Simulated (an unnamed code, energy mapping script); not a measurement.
# MnI: J from the energies of magnetic orders, part 2 of 3

Wanted: the magnetic order of MnI, its couplings and an estimate of its ordering temperature, by LDA+U (5.2 eV).

LDA with U = 5.2 eV on Mn d, ortho-atomic projectors; plane waves, U on orthogonalised atomic orbitals unless named otherwise, collinear spin, no spin–orbit coupling.

So far. Step 4 (Parallel start in cell A (4 atoms)): The run ends ferromagnetic.

### Step 5. Order 2: compensated +−, cell A of 4 atoms

This order reverses 8 of the 12 neighbours at 5.21 Å and 0 of the 6 neighbours at 7.38 Å, counted for an average magnetic atom.

input.yaml

```yaml
crystal:
  lattice:
    - [0.0, -3.687574419, -3.687574419]
    - [0.0, 3.687574419, -3.687574419]
    - [7.375148838, 0.0, 0.0]
  atoms:
    - { symbol: Mn, position: [0.0, 0.5, 0.75], spin: 4.5 }
    - { symbol: Mn, position: [0.5, 0.0, 0.25], spin: -4.5 }
    - { symbol: I, position: [0.5, 0.5, 0.5] }
    - { symbol: I, position: [0.0, 0.0, 0.0] }
magnetization:
  spin_polarized: true
kpoints:
  mp_grid: { grid: [7, 7, 5] }
hamiltonian:
  xc: lda
  hubbard:
    sites:
      - { species: Mn, l: d, u_eff: 5.2 }
      - { site: 0, l: d, u_eff: 5.2, starting_ns: [{ spin: up, occupation_matrix: mn1_major }, { spin: down, occupation_matrix: mn1_minor }] }
      - { site: 1, l: d, u_eff: 5.2, starting_ns: [{ spin: up, occupation_matrix: mn1_minor }, { spin: down, occupation_matrix: mn1_major }] }
    projectors: ortho-atomic
    occupation_matrices:
      mn1_major:
        matrix:
          - [0.999, 0.0, 0.0, 0.0, 0.0]
          - [0.0, 0.999, 0.0, 0.0, 0.0]
          - [0.0, 0.0, 0.999, 0.0, 0.0]
          - [0.0, 0.0, 0.0, 0.999, 0.0]
          - [0.0, 0.0, 0.0, 0.0, 0.999]
      mn1_minor:
        matrix:
          - [0.004, 0.0, 0.0, 0.0, 0.0]
          - [0.0, 0.018, 0.0, 0.0, 0.0]
          - [0.0, 0.0, 0.018, 0.0, 0.0]
          - [0.0, 0.0, 0.0, 0.004, 0.0]
          - [0.0, 0.0, 0.0, 0.0, 0.018]
scf:
  occupations: { method: fermi_dirac, width: 0.03 }
output:
  eigenvalues: true
  write_density: true
  write_potential: true
  elf: true
  volumetric_format: npy
```

Command:

```sh
> dft run input.yaml --threads 4 --pin off --max-ram 8192MiB --backend cpu --events-out ev --progress --plain --runs-dir out
```

Numbers of over 12 decimals in the logs are rounded to 6 here.

Output:

```text
[...]
Crystal: 4 atoms, lattice volume = 200.578 Å³
Basis set: ecut = 420 eV, 3881 PW (Γ)
Bands: 44, of which v1, the nominal top of the filled ones, is band 32 counted from 1 (31 counted from 0)
Symmetry: 8 space group operations
[...]
k-points: 30 of 245 (time reversal used)
[...]
Starting moments: Σ|m| = 9 μB on 2 of 4 sites
Starting magnetic order: antiferromagnet; a translation exchanges its spin sublattices: spin-degenerate at every k-point
[...]
SCF iter   1: F=—  HF=-22397.319126 eV  |F-HF|=—  |Δ(HF+E_count)|=         —  Δρ=1.25e-1 (↑1.25e-1 ↓1.25e-1)  dr2=1.33e2  dr2_m=5.75e0  M=0.000 μB ∫|m|=5.762 μB  β_m=0.30  ethr=3.10e-3  ⟨swp⟩=7.1  Hψ=5367  notcnv=0
[...]
SCF iter  10: F=-22387.829340 eV  HF=-22387.829340 eV  |F-HF|=1.39e-9  |Δ(HF+E_count)|=   1.45e-6  Δρ=5.88e-6 (↑5.88e-6 ↓5.88e-6)  dr2=3.88e-8  dr2_m=4.85e-8  M=0.000 μB ∫|m|=11.291 μB  ethr=1.56e-10  ⟨swp⟩=11.7  Hψ=6959  notcnv=0
SCF 1 converged in 10 iterations: F = -22387.829340 eV  dr2 = 3.88e-8
[...]
SCF converged after 10 iterations
Magnetization: 0.0000 μB (32.0000 up, 32.0000 down)
Absolute magnetization: 11.2849 μB (∫|ρ↑−ρ↓|, with the PAW one-centre terms)
[...]
Per-site moments (μB) at R_I (Å): [(5.149158, 1.317332), (-5.149158, 1.317332), (-6.242708772988038e-16, 1.317332), (6.159244272219774e-16, 1.317332)]
Free energy (F): -22387.829340 eV
[...]
Internal energy: -22387.826397 eV  (E = F + TS)
E sigma→0 (E₀):  -22387.827868 eV
Entropy (-TS):   -0.002943 eV (-0.736 meV/atom)
Fermi energy:    4.232049 eV
[...]
--- Specified on-site occupations, and those of the state reported ---
  electrons in the specified blocks: 10.1140 specified, 10.1444 found
[...]
--- Band table (eV; the first three rows and the last of 60) ---
  k-point 0 ↑: bands = [... 28 lower, 0.6854, 0.6980, 0.6980, 2.1434, 4.5702, 4.8773, 5.6084, 5.7959, ... 8 higher]
  k-point 1 ↑: bands = [... 28 lower, 0.4095, 0.6489, 0.6489, 2.5054, 4.4911, 5.0137, 5.6087, 5.7427, ... 8 higher]
  k-point 2 ↑: bands = [... 28 lower, 0.2783, 0.5415, 0.5415, 3.1066, 4.2467, 5.3216, 5.6090, 5.6255, ... 8 higher]
  k-point 29 ↓: bands = [... 28 lower, -0.0129, 0.1549, 0.1914, 4.2101, 5.2071, 5.3430, 5.3888, 5.6122, ... 8 higher]
Occupation matrices written to <dir>
```

Run time: 11 s. Hardware: 4 threads of Arm Neoverse V1, shared host; peak memory 0.72 GiB; 42 s of CPU time.

Spin moment in the sphere by atom:

| atom | spin moment in the sphere (μB) |
| --- | --- |
| Mn1 | 5.15 |
| Mn2 | -5.15 |
| I3 | 0.00 |
| I4 | 0.00 |

The run ends antiferromagnetic, 39.91 meV a magnetic atom below the parallel order of its cell (energies taken at zero occupation width, not the printed F).

Spin density in the ac plane of the conventional cell at fractional y = 0.000, with atoms of I within 0.2 Å of it.

Ten even steps from '_' (-2.05 × 1e-2 e/Å³) to '@' (1.55 × 1e-2 e/Å³), each cell a mean:
```
##==__==****++++++++++++++++++++++++%%@@--
++--==****++++++++++++++******++++==++##**
++**##**++======++++++++**********++====++
******++==----====++++++****######**======
++**++==------==++++++++****##%%####**++++
++++++==------==++**++++++**####%%##****++
++++====----==++****++======**######****++
++++++======++**##**++++====++**********++
++++++++++++****==--++**##++==++++******++
++++++++++****==__==##--@@%%++++++++++++++
++++++++++****--__**%%..@@@@++++++++++++++
++++++++++++**++::--++**@@##++++++++**++++
++++++====++******++++**++====++********++
++++========++**####++======++**####****++
++++====----==++****++++==++**######****++
++++++==------==++++++++++**##%%%%##**++++
++****++==----====++++++****######**++==++
**####**++========++++++****####**++======
++++******++====++++++++********++====++**
++--::++**++++++++++++++++**++++++++##@@**
%%**__==****++++++++++++++++++++++++@@@@__
```
Columns run along a (7.4 Å), rows up along c (7.4 Å), edges of the conventional cell, whose origin can differ from the input's. Atoms in or near the plane, at fractional coordinates: I at (0.50, 0.50), I at (0.00, 0.00).

ELF in the ac plane of the conventional cell at fractional y = 0.000, with atoms of I within 0.2 Å of it. It is the smooth field of the valence electrons, not physical close to the nuclei.

Ten even steps from '_' (0.00) to '@' (0.71), each cell a mean:
```
--++%%@@%%==..________________::**@@@@##--
**%%@@@@##--..________________::++@@@@%%##
@@@@@@%%++::..______________....--##@@@@@@
@@@@%%++--......__________......::==##@@@@
##**==::::........::::::::........::--++**
::::........::::==**##**++--::........::::
______......--++%%@@@@@@@@**==::......____
________..::++%%@@@@@@@@@@@@**--....______
________..--##@@@@%%**##%%@@@@++::________
________..==%%@@%%++--==##@@@@**::________
________..==@@@@%%====--**@@@@##::________
________..==%%@@%%**==++%%@@@@**::________
________..::**@@@@@@%%%%@@@@%%==..________
______....::==##@@@@@@@@@@%%++::....______
............::==**%%@@%%##++--::..........
====::::......::::======--::........::--==
@@%%**--::......................::--++##%%
@@@@@@##--::....____________....::++%%@@@@
%%@@@@@@**::..________________..==%%@@@@%%
==**@@@@%%==..________________::**@@@@%%++
++==%%@@%%==..________________::##@@@@**--
```
Columns run along a (7.4 Å), rows up along c (7.4 Å), edges of the conventional cell, whose origin can differ from the input's. Atoms in or near the plane, at fractional coordinates: I at (0.50, 0.50), I at (0.00, 0.00).

### Step 6. Run 3 (parallel; cell B, 4 atoms)

A new cell needs its own zero of energy.

This run holds the same structure in another cell (c 7.375 → 9.033 Å, α 90.0 → 73.2°, β 90.0 → 73.2°, γ 90.0 → 60.0°).

input.yaml

```yaml
crystal:
  lattice:
    - [0.0, -3.687574419, -3.687574419]
    - [-3.687574419, 0.0, -3.687574419]
    - [3.687574419, 3.687574419, -7.375148838]
  atoms:
    - { symbol: Mn, position: [0.125, 0.125, 0.625], spin: 4.5 }
    - { symbol: Mn, position: [0.625, 0.625, 0.125], spin: 4.5 }
    - { symbol: I, position: [0.5, 0.5, 0.5] }
    - { symbol: I, position: [0.0, 0.0, 0.0] }
magnetization:
  spin_polarized: true
kpoints:
  mp_grid: { grid: [8, 8, 8] }
hamiltonian:
  xc: lda
  hubbard:
    sites:
      - { species: Mn, l: d, u_eff: 5.2 }
      - { site: 0, l: d, u_eff: 5.2, starting_ns: [{ spin: up, occupation_matrix: mn1_major }, { spin: down, occupation_matrix: mn1_minor }] }
      - { site: 1, l: d, u_eff: 5.2, starting_ns: [{ spin: up, occupation_matrix: mn1_major }, { spin: down, occupation_matrix: mn1_minor }] }
    projectors: ortho-atomic
    occupation_matrices:
      mn1_major:
        matrix:
          - [0.999, 0.0, 0.0, 0.0, 0.0]
          - [0.0, 0.999, 0.0, 0.0, 0.0]
          - [0.0, 0.0, 0.999, 0.0, 0.0]
          - [0.0, 0.0, 0.0, 0.999, 0.0]
          - [0.0, 0.0, 0.0, 0.0, 0.999]
      mn1_minor:
        matrix:
          - [0.004, 0.0, 0.0, 0.0, 0.0]
          - [0.0, 0.018, 0.0, 0.0, 0.0]
          - [0.0, 0.0, 0.018, 0.0, 0.0]
          - [0.0, 0.0, 0.0, 0.004, 0.0]
          - [0.0, 0.0, 0.0, 0.0, 0.018]
scf:
  occupations: { method: fermi_dirac, width: 0.03 }
output:
  eigenvalues: true
```

Output:

```text
[...]
Crystal: 4 atoms, lattice volume = 200.578 Å³
Basis set: ecut = 420 eV, 3863 PW (Γ)
Bands: 44, of which v1, the nominal top of the filled ones, is band 32 counted from 1 (31 counted from 0)
Symmetry: 12 space group operations
[...]
k-points: 65 of 512 (time reversal used)
[...]
Starting moments: Σ|m| = 9 μB on 2 of 4 sites
[...]
k-point 0 ↑: bands = [... 28 lower, -3.8225, -3.7717, -1.2175, 0.5065, 0.5065, 0.8012, 0.8012, 0.8012, ... 8 higher]
  k-point 1 ↑: bands = [... 28 lower, -3.8234, -3.7831, -1.1654, 0.5169, 0.5169, 0.6042, 0.7890, 0.7890, ... 8 higher]
  k-point 2 ↑: bands = [... 28 lower, -3.8257, -3.8134, -1.0147, 0.2431, 0.5469, 0.5469, 0.7548, 0.7548, ... 8 higher]
  k-point 64 ↓: bands = [... 28 lower, 5.2422, 5.3997, 5.5060, 5.5705, 5.6145, 5.6257, 5.7364, 5.7368, ... 8 higher]
Occupation matrices written to <dir>
[key lines of the parts left out:]
SCF converged after 11 iterations
Magnetization: 11.5385 μB (37.7692 up, 26.2308 down)
Free energy (F): -22387.754766 eV
Fermi energy:    4.085417 eV
```

The job ended after 33 s (4 threads; peak memory 1.1 GiB; 2.1 min of CPU time).

The run ends ferromagnetic. For each magnetic atom its energy differs from the parallel run of the first cell by -1.52 meV, an error that one common reference would have brought in.

### Step 7. Order 4: compensated +−, cell B of 4 atoms

This order reverses 6 of the 12 neighbours at 5.21 Å and 6 of the 6 neighbours at 7.38 Å, counted for an average magnetic atom.

Edit input.yaml of step 6 so:

```diff
@@ -7,3 +7,3 @@
     - { symbol: Mn, position: [0.125, 0.125, 0.625], spin: 4.5 }
-    - { symbol: Mn, position: [0.625, 0.625, 0.125], spin: 4.5 }
+    - { symbol: Mn, position: [0.625, 0.625, 0.125], spin: -4.5 }
     - { symbol: I, position: [0.5, 0.5, 0.5] }
@@ -20,3 +20,3 @@
       - { site: 0, l: d, u_eff: 5.2, starting_ns: [{ spin: up, occupation_matrix: mn1_major }, { spin: down, occupation_matrix: mn1_minor }] }
-      - { site: 1, l: d, u_eff: 5.2, starting_ns: [{ spin: up, occupation_matrix: mn1_major }, { spin: down, occupation_matrix: mn1_minor }] }
+      - { site: 1, l: d, u_eff: 5.2, starting_ns: [{ spin: up, occupation_matrix: mn1_minor }, { spin: down, occupation_matrix: mn1_major }] }
     projectors: ortho-atomic
```

Output:

```text
[...]
Crystal: 4 atoms, lattice volume = 200.578 Å³
Basis set: ecut = 420 eV, 3863 PW (Γ)
Bands: 44, of which v1, the nominal top of the filled ones, is band 32 counted from 1 (31 counted from 0)
Symmetry: 6 space group operations
[...]
k-points: 65 of 512 (time reversal used)
[...]
Starting moments: Σ|m| = 9 μB on 2 of 4 sites
[...]
k-point 0 ↑: bands = [... 28 lower, 0.6909, 0.7135, 0.7135, 2.0583, 3.8650, 5.5812, 5.5812, 5.7277, ... 8 higher]
  k-point 1 ↑: bands = [... 28 lower, 0.5794, 0.7079, 0.7079, 2.1704, 3.8668, 5.5830, 5.5830, 5.7044, ... 8 higher]
  k-point 2 ↑: bands = [... 28 lower, 0.4700, 0.6935, 0.6935, 2.4110, 3.8674, 5.5870, 5.5870, 5.6412, ... 8 higher]
  k-point 64 ↓: bands = [... 28 lower, 0.0869, 0.2540, 0.3487, 3.9224, 5.0096, 5.3106, 5.5266, 5.6113, ... 8 higher]
Occupation matrices written to <dir>
[key lines of the parts left out:]
SCF converged after 10 iterations
Magnetization: 0.0000 μB (32.0000 up, 32.0000 down)
Free energy (F): -22387.812557 eV
Fermi energy:    4.039926 eV
```

The job ended after 17 s (4 threads; peak memory 1.1 GiB).

The run ends antiferromagnetic, 29.61 meV a magnetic atom below the parallel order of its cell (energies taken at zero occupation width, not the printed F).

### Step 8. Parallel start in cell C (6 atoms)

A new cell needs its own zero of energy.

input.yaml

```yaml
crystal:
  lattice:
    - [0.0, -3.687574419, -3.687574419]
    - [-7.375148838, 0.0, 0.0]
    - [3.687574419, 7.375148838, -3.687574419]
  atoms:
    - { symbol: Mn, position: [0.166666667, 0.416666667, 0.333333333], spin: 4.5 }
    - { symbol: Mn, position: [0.833333333, 0.083333333, 0.666666667], spin: 4.5 }
    - { symbol: Mn, position: [0.5, 0.75, 0.0], spin: 4.5 }
    - { symbol: I, position: [0.666666667, 0.666666667, 0.333333333] }
    - { symbol: I, position: [0.333333333, 0.333333333, 0.666666667] }
    - { symbol: I, position: [0.0, 0.0, 0.0] }
magnetization:
  spin_polarized: true
kpoints:
  mp_grid: { grid: [7, 7, 7] }
hamiltonian:
  xc: lda
  hubbard:
    sites:
      - { species: Mn, l: d, u_eff: 5.2 }
      - { site: 0, l: d, u_eff: 5.2, starting_ns: [{ spin: up, occupation_matrix: mn1_major }, { spin: down, occupation_matrix: mn1_minor }] }
      - { site: 1, l: d, u_eff: 5.2, starting_ns: [{ spin: up, occupation_matrix: mn1_major }, { spin: down, occupation_matrix: mn1_minor }] }
      - { site: 2, l: d, u_eff: 5.2, starting_ns: [{ spin: up, occupation_matrix: mn1_major }, { spin: down, occupation_matrix: mn1_minor }] }
    projectors: ortho-atomic
    occupation_matrices:
      mn1_major:
        matrix:
          - [0.999, 0.0, 0.0, 0.0, 0.0]
          - [0.0, 0.999, 0.0, 0.0, 0.0]
          - [0.0, 0.0, 0.999, 0.0, 0.0]
          - [0.0, 0.0, 0.0, 0.999, 0.0]
          - [0.0, 0.0, 0.0, 0.0, 0.999]
      mn1_minor:
        matrix:
          - [0.004, 0.0, 0.0, 0.0, 0.0]
          - [0.0, 0.018, 0.0, 0.0, 0.0]
          - [0.0, 0.0, 0.018, 0.0, 0.0]
          - [0.0, 0.0, 0.0, 0.004, 0.0]
          - [0.0, 0.0, 0.0, 0.0, 0.018]
scf:
  occupations: { method: fermi_dirac, width: 0.03 }
output:
  eigenvalues: true
```

Output:

```text
[...]
Crystal: 6 atoms, lattice volume = 300.866 Å³
Basis set: ecut = 420 eV, 5843 PW (Γ)
Bands: 66, of which v1, the nominal top of the filled ones, is band 48 counted from 1 (47 counted from 0)
Symmetry: 12 space group operations
[...]
k-points: 64 of 343 (time reversal used)
[...]
Starting moments: Σ|m| = 13.5 μB on 3 of 6 sites
[...]
k-point 1 ↑: bands = [... 44 lower, -3.7362, -1.1105, -1.0236, -0.1799, -0.1230, 0.1921, 0.4132, 0.5291, ... 14 higher]
  k-point 2 ↑: bands = [... 44 lower, -3.7500, -1.1383, -0.8905, -0.0593, 0.0526, 0.0876, 0.1136, 0.5277, ... 14 higher]
  k-point 63 ↓: bands = [... 44 lower, 5.5040, 5.5040, 5.5313, 5.5815, 5.5816, 5.6302, 5.6302, 5.7447, ... 14 higher]
Occupation matrices written to <dir>
[key lines of the parts left out:]
SCF converged after 11 iterations
Magnetization: 17.3166 μB (56.6583 up, 39.3417 down)
Free energy (F): -33581.629895 eV
Fermi energy:    4.081458 eV
```

Run time: 89 s. Hardware: 4 threads; peak memory 2.1 GiB; 5.7 min of CPU time.

The run ends ferromagnetic. For each magnetic atom its energy differs from the parallel run of the first cell by -0.67 meV, an error that one common reference would have brought in.

### Step 9. Uncompensated ++− start in cell C (6 atoms)

This order reverses 6.67 of the 12 neighbours at 5.21 Å and 2.67 of the 6 neighbours at 7.38 Å, counted for an average magnetic atom.

Edit input.yaml of step 8 so:

```diff
@@ -8,3 +8,3 @@
     - { symbol: Mn, position: [0.833333333, 0.083333333, 0.666666667], spin: 4.5 }
-    - { symbol: Mn, position: [0.5, 0.75, 0.0], spin: 4.5 }
+    - { symbol: Mn, position: [0.5, 0.75, 0.0], spin: -4.5 }
     - { symbol: I, position: [0.666666667, 0.666666667, 0.333333333] }
@@ -23,3 +23,3 @@
       - { site: 1, l: d, u_eff: 5.2, starting_ns: [{ spin: up, occupation_matrix: mn1_major }, { spin: down, occupation_matrix: mn1_minor }] }
-      - { site: 2, l: d, u_eff: 5.2, starting_ns: [{ spin: up, occupation_matrix: mn1_major }, { spin: down, occupation_matrix: mn1_minor }] }
+      - { site: 2, l: d, u_eff: 5.2, starting_ns: [{ spin: up, occupation_matrix: mn1_minor }, { spin: down, occupation_matrix: mn1_major }] }
     projectors: ortho-atomic
```

Output:

```text
[...]
Crystal: 6 atoms, lattice volume = 300.866 Å³
Basis set: ecut = 420 eV, 5843 PW (Γ)
Bands: 66, of which v1, the nominal top of the filled ones, is band 48 counted from 1 (47 counted from 0)
Symmetry: 4 space group operations
[...]
k-points: 64 of 343 (time reversal used)
[...]
Starting moments: Σ|m| = 13.5 μB on 3 of 6 sites
[...]
k-point 0 ↑: bands = [... 44 lower, 0.2935, 0.3109, 0.7213, 0.7245, 0.7368, 1.9552, 4.0119, 4.7757, ... 14 higher]
  k-point 1 ↑: bands = [... 44 lower, 0.2153, 0.3971, 0.5412, 0.6924, 0.7307, 2.1549, 3.9417, 4.7458, ... 14 higher]
  k-point 2 ↑: bands = [... 44 lower, 0.1498, 0.2073, 0.4848, 0.6077, 0.7130, 2.5480, 3.7473, 4.6643, ... 14 higher]
  k-point 63 ↓: bands = [... 44 lower, 3.6055, 4.6991, 5.1417, 5.4162, 5.4179, 5.5543, 5.5776, 5.6359, ... 14 higher]
Occupation matrices written to <dir>
[key lines of the parts left out:]
SCF converged after 12 iterations
Magnetization: 5.9322 μB (50.9661 up, 45.0339 down)
Free energy (F): -33581.738907 eV
Fermi energy:    4.134947 eV
```

Elapsed: 93 s, on 4 threads; peak memory 2.2 GiB; 6 min of CPU time.

The run ends ferrimagnetic, 37.72 meV a magnetic atom below the parallel order of its cell (energies taken at zero occupation width, not the printed F).

(Continued in part 3 of 3.)

[Logs and program files are shortened in this print: banners, set-up blocks, solver, clock and traceback lines can be left out without a mark of their own.]

[Logs are printed without paths, hosts, clocks, repeated set-up lines and the standing remarks that a program may print on its own settings, such as how far it seeks lower states.]

[Hosts, paths, dates, database ids (printed as entryN), source tags and the programs' standing remarks are cut or masked in the printed files.]

[Where a cell is said to come from a database of computed structures, the database is the Materials Project.]
